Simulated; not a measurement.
# HgSe in P6₃mc

Space group P6₃mc (No. 186); a = b = 4.426 Å, c = 7.241 Å, α = β = 90.00°, γ = 120.00°

```json
[
 {"atom": "Hg", "site": "2b", "symmetry": "3m.", "x": "0.6667", "y": "0.3333", "z": "0.0005"},
 {"atom": "Se", "site": "2b", "symmetry": "3m.", "x": "0.3333", "y": "0.6667", "z": "0.1247"}
]
```

In a 2×2×2 supercell of the conventional cell, repeated periodically, the Hg atom at (0.6667, 0.3333, 0.0005) of the first cell is removed; no atom relaxes.

What space group results, and how do the sites split?

Trigonal, point group 3m (order 6, from 12), Pearson symbol hP31. Geometry alone; nothing is said of energy. Sites in one of the equivalent settings:

Space group P3m1 (No. 156); a = b = 8.852 Å, c = 14.483 Å, α = β = 90.00°, γ = 120.00°

```json
[
 {"atom": "Hg", "site": "1a", "symmetry": "3m.", "x": "0.0000", "y": "0.0000", "z": "0.5003"},
 {"atom": "Hg", "site": "3d", "symmetry": ".m.", "x": "0.5000", "y": "0.5000", "z": "0.0003"},
 {"atom": "Hg", "site": "3d", "symmetry": ".m.", "x": "0.5000", "y": "0.5000", "z": "0.5003"},
 {"atom": "Hg", "site": "3d", "symmetry": ".m.", "x": "0.3333", "y": "0.1667", "z": "0.2503"},
 {"atom": "Hg", "site": "3d", "symmetry": ".m.", "x": "0.3333", "y": "0.1667", "z": "0.7503"},
 {"atom": "Hg", "site": "1b", "symmetry": "3m.", "x": "0.3333", "y": "0.6667", "z": "0.2503"},
 {"atom": "Hg", "site": "1b", "symmetry": "3m.", "x": "0.3333", "y": "0.6667", "z": "0.7503"},
 {"atom": "Se", "site": "1a", "symmetry": "3m.", "x": "0.0000", "y": "0.0000", "z": "0.3123"},
 {"atom": "Se", "site": "1a", "symmetry": "3m.", "x": "0.0000", "y": "0.0000", "z": "0.8123"},
 {"atom": "Se", "site": "3d", "symmetry": ".m.", "x": "0.5000", "y": "0.5000", "z": "0.3123"},
 {"atom": "Se", "site": "3d", "symmetry": ".m.", "x": "0.5000", "y": "0.5000", "z": "0.8123"},
 {"atom": "Se", "site": "3d", "symmetry": ".m.", "x": "0.3333", "y": "0.1667", "z": "0.0623"},
 {"atom": "Se", "site": "3d", "symmetry": ".m.", "x": "0.3333", "y": "0.1667", "z": "0.5623"},
 {"atom": "Se", "site": "1b", "symmetry": "3m.", "x": "0.3333", "y": "0.6667", "z": "0.0623"},
 {"atom": "Se", "site": "1b", "symmetry": "3m.", "x": "0.3333", "y": "0.6667", "z": "0.5623"}
]
```

Relaxed structure: PBE, not spin-polarised, no dispersion term. These elements were put into this structure type; it need not be a real phase. By spglib and pymatgen, symprec 0.01 Å.
